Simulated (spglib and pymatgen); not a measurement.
# Tb₂S₂O structure problem

An unreduced description of a crystal follows.

```yaml
crystal:
  lattice:
    - [1.11837, 6.92014, -6.78766]
    - [8.29433, 0.00000, 0.00000]
    - [0.00000, -6.92014, 0.00000]
  atoms:
    - { symbol: O, position: [0.60925, 0.84559, 0.95884] }
    - { symbol: O, position: [0.10925, 0.84559, 0.13340] }
    - { symbol: O, position: [0.90803, 0.61215, 0.43218] }
    - { symbol: O, position: [0.40803, 0.61215, 0.25762] }
    - { symbol: S, position: [0.78883, 0.15216, 0.00267] }
    - { symbol: S, position: [0.72845, 0.30558, 0.38835] }
    - { symbol: S, position: [0.83286, 0.54902, 0.90534] }
    - { symbol: S, position: [0.22845, 0.30558, 0.94229] }
    - { symbol: S, position: [0.18442, 0.90872, 0.75690] }
    - { symbol: S, position: [0.68442, 0.90872, 0.48568] }
    - { symbol: S, position: [0.28883, 0.15216, 0.44873] }
    - { symbol: S, position: [0.33286, 0.54902, 0.63412] }
    - { symbol: Tb, position: [0.93812, 0.80542, 0.23255] }
    - { symbol: Tb, position: [0.43812, 0.80542, 0.51743] }
    - { symbol: Tb, position: [0.50789, 0.36728, 0.49824] }
    - { symbol: Tb, position: [0.07916, 0.65232, 0.87359] }
    - { symbol: Tb, position: [0.57916, 0.65232, 0.15847] }
    - { symbol: Tb, position: [0.50939, 0.09046, 0.99974] }
    - { symbol: Tb, position: [0.00789, 0.36728, 0.39128] }
    - { symbol: Tb, position: [0.00939, 0.09046, 0.89278] }
```

Find the space group, the conventional cell and the occupied Wyckoff positions.

Monoclinic, point group 2/m, Pearson symbol mP20; the primitive cell holds 20 atoms. Sites, in one of the equivalent choices of origin:

Space group P2₁/c (No. 14); a = 8.2943 Å, b = 6.9201 Å, c = 6.8792 Å, α = 90.00°, β = 99.36°, γ = 90.00°

| atom | site | symmetry | x | y | z |
|---|---|---|---|---|---|
| Tb | 4e | 1 | 0.4235 | 0.3576 | 0.1795 |
| Tb | 4e | 1 | 0.1384 | 0.9465 | 0.2508 |
| S | 4e | 1 | 0.0767 | 0.2770 | 0.0302 |
| S | 4e | 1 | 0.6798 | 0.1356 | 0.0742 |
| O | 4e | 1 | 0.3833 | 0.0873 | 0.3506 |

Coordinates from mp-982366 of the Materials Project (computed, not measured). Worked out with spglib and pymatgen to 0.01 Å.
